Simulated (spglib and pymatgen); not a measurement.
```
CELL_PARAMETERS angstrom
      4.07536    -8.08874     0.00000
      4.07536     8.08874     0.00000
     -0.69977     0.00000     3.51412
ATOMIC_POSITIONS crystal
  Ca 0.08170 0.44550 0.65750
  Ca 0.44550 0.08170 0.65750
  Ca 0.75450 0.52870 0.32740
  Ca 0.52870 0.75450 0.32740
  Gd 0.00110 0.00110 0.00210
  B  0.75410 0.14390 0.08030
  B  0.14390 0.75410 0.08030
  B  0.37530 0.37530 0.70120
  O  0.20110 0.20110 0.60700
  O  0.69750 0.23690 0.27160
  O  0.23690 0.69750 0.27160
  O  0.82810 0.82810 0.42180
  O  0.38650 0.53550 0.74800
  O  0.53550 0.38650 0.74800
  O  0.96420 0.61940 0.88310
  O  0.61940 0.96420 0.88310
  O  0.22960 0.94340 0.08170
  O  0.94340 0.22960 0.08170
```

### Question
Write the same structure as an XYZ file.

### Answer

```xyz
18
Lattice="4.0754 -8.0887 0.0000 4.0754 8.0887 0.0000 -0.6998 0.0000 3.5141" Properties=species:S:1:pos:R:3 pbc="T T T"
Ca     1.6884     2.9427     2.3105
Ca     1.6884    -2.9427     2.3105
Ca     5.0004    -1.8264     1.1505
Ca     5.0004     1.8264     1.1505
Gd     0.0075     0.0000     0.0074
B      3.6035    -4.9358     0.2822
B      3.6035     4.9358     0.2822
B      2.5683     0.0000     2.4641
O      1.2144     0.0000     2.1331
O      3.6180    -3.7257     0.9544
O      3.6180     3.7257     0.9544
O      6.4545     0.0000     1.4823
O      3.2341     1.2052     2.6286
O      3.2341    -1.2052     2.6286
O      5.8358    -2.7890     3.1033
O      5.8358     2.7890     3.1033
O      4.7232     5.7737     0.2871
O      4.7232    -5.7737     0.2871
```

The structure is the DFT-relaxed one (GGA, GGA+U or r2SCAN) of Materials Project entry mp-6943. Worked out with spglib and pymatgen to 0.01 Å.
